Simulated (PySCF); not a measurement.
Gas-phase reaction: 2 SiCl3OH + 4 SiH4 + SiO = 2 H3SiSiCl3 + 3 H3SiOH

Computed with PySCF (xtb for GFN2) and rigid-rotor harmonic-oscillator thermochemistry at 1 bar. † marks an energy on the PBE0/def2-TZVP geometry and frequencies; other levels use their own. CCSD(T) freezes the core. 6-31G* has spherical d functions here. All species are closed-shell singlets. B3LYP is the form with VWN-RPA correlation. SiCl3OH, H3SiSiCl3, H3SiOH: computed as isolated molecules; such fragments, hydroxides, amides, oligomers or adducts are transient or little studied in the gas. CCSD(T) isn't extrapolated to the basis-set limit. The harmonic model lacks anharmonicity and excited electronic states, which grow with temperature; levels with a mode under 35 cm⁻¹ are left out. Internal rotation in SiCl3OH, H3SiSiCl3, H3SiOH is treated as a harmonic vibration of one conformer, which makes the entropy rough. Warning, large T1 diagnostic: SiO (CCSD(T)/def2-SVP†).

ΔH° and ΔS° at 298 K: B3LYP/6-31G* -69 kJ, -215 J/K; B3LYP/def2-TZVP† -89 kJ, -208 J/K; CCSD(T)/def2-SVP† -64 kJ, -208 J/K; GFN2-xTB -125 kJ, -190 J/K.

**Question.** With the heat capacities included, give log10 K (1 bar) at 500, 1600, 1800, 2000, 2500 K from B3LYP/6-31G*, B3LYP/def2-TZVP†, CCSD(T)/def2-SVP†, GFN2-xTB.

**Answer.** 
```json
[
 {"T (K)": "500", "B3LYP/6-31G*": "-3.9", "B3LYP/def2-TZVP†": "-1.5", "CCSD(T)/def2-SVP†": "-4.1", "GFN2-xTB": "3.2"},
 {"T (K)": "1600", "B3LYP/6-31G*": "-8.0", "B3LYP/def2-TZVP†": "-6.9", "CCSD(T)/def2-SVP†": "-7.8", "GFN2-xTB": "-4.7"},
 {"T (K)": "1800", "B3LYP/6-31G*": "-8.1", "B3LYP/def2-TZVP†": "-7.1", "CCSD(T)/def2-SVP†": "-7.9", "GFN2-xTB": "-5.0"},
 {"T (K)": "2000", "B3LYP/6-31G*": "-8.2", "B3LYP/def2-TZVP†": "-7.3", "CCSD(T)/def2-SVP†": "-7.9", "GFN2-xTB": "-5.3"},
 {"T (K)": "2500", "B3LYP/6-31G*": "-8.3", "B3LYP/def2-TZVP†": "-7.5", "CCSD(T)/def2-SVP†": "-8.0", "GFN2-xTB": "-5.6"}
]
```
